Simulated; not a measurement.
The crystal is Rb2HfICl5 (vacancy-ordered double perovskite-derived) (I4mm).

The structure is tetragonal, space group I4mm (No. 107). The conventional cell has a = 7.139 Å, b = 7.139 Å, c = 10.251 Å, α = 90.00°, β = 90.00°, γ = 90.00°. Nearest to Rb lie 10 Cl at 3.53 to 3.67 Å and 2 I at 3.58 Å. Nearest to Hf lie 5 Cl at 2.43 Å and 1 I at 2.84 Å. Cl has 1 Hf at 2.43 Å and 4 Rb at 3.53 to 3.67 Å nearest. Nearest to I lie 1 Hf at 2.84 Å and 4 Rb at 3.58 Å. Cl has 1 Hf at 2.43 Å and 4 Rb at 3.57 Å nearest. It derives from Rb2HfCl6. Farther neighbours and most contacts between anions are not listed.

```xyz
9
Lattice="-3.5696 3.5696 5.1254 3.5696 -3.5696 5.1254 3.5696 3.5696 -5.1254" Properties=species:S:1:pos:R:3 pbc="T T T"
Rb    0.0000    3.5696    2.4717
Rb    3.5696    0.0000    2.4717
Hf    0.0000    0.0000   -0.0832
Cl    1.8539    1.8539    5.1311
Cl   -1.8539    1.8539    5.1311
Cl    1.8539   -1.8539    5.1311
Cl    1.7157    1.7157    0.0057
I     0.0000    0.0000    2.7530
Cl    0.0000    0.0000    7.7402
```

The structure was relaxed with PBEsol-D3(BJ). The runs that relaxed it are not among those shown. Spin-orbit coupling is left out unless a run names it.

Gaps computed with an electronic-structure code without a self-energy: PBEsol 2.81 eV.

What gap should G0W0 on PBEsol give (4×4×4 mesh, 1314 empty bands, screening to 170 eV, PAW set soft_1 files)?

About 5.09 eV: on its mesh the run moves the gap from 2.81 eV by +2.28 eV. Bands and cutoff are finite, so the gap is not at the basis limit. The miss can reach some tenths of an eV and take either sign; the mesh is an error of its own. The many-body steps are scalar-relativistic: spin-orbit coupling is not in them.

Wall times in the study that this comes from, which may hold more runs than are used here (PBEsol, Rb2HfICl5, 9 atoms, k-mesh 4×4×4, cutoff 420 eV), all on 1 × NVIDIA H100 80GB HBM3 (shared by up to 6 runs) with 3 threads of AMD EPYC 7R13 (Zen 3), shared host:

| run | empty bands | screening cutoff | frequencies | wall time |
| --- | --- | --- | --- | --- |
| SCF and bands | – | – | – | 6.4 s |
| G0W0 | 1314 | 170 eV | contour deformation | 3.3 min |

[Paths, hosts, dates, memory and timing lines, banners, echoed tables and standing remarks are left out of the program output.]

[Logs are printed without paths, hosts, clocks, repeated set-up lines and the standing remarks that a program may print on its own settings, such as how far it seeks lower states.]

[Runs of the session that timed out or met a known fault of the program may be left out.]

[Cells called generated may have been cut or substituted from an entry of the Crystallography Open Database or the Materials Project.]

[Hosts, paths, dates, database ids (printed as entryN), source tags and the programs' standing remarks are cut or masked in the printed files.]
